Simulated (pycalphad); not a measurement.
All values are pycalphad results on the COST 507 light-alloy database (1999) (1 atm), not direct measurements. The database dates from 1999; later assessments differ in places, in temperatures and in the compounds included. Diffusion is slow at the low end, where real alloys seldom reach equilibrium.

### Question
How does the equilibrium phase assembly of Mn-0.2956Al (wt.%) change on cooling from 1650 K to 530 K?

### Answer
```tsv
T (K)	phases above	phases below
1523.9	liquid	bcc + liquid
1522.3	bcc + liquid	bcc
1410.5	bcc	fcc
1351.9	fcc	β-Mn + fcc
1350.5	β-Mn + fcc	β-Mn
968.9	β-Mn	α-Mn + β-Mn
958.3	α-Mn + β-Mn	α-Mn
```
Changes were sought between steps of 40 K, so a narrower field can be missed.
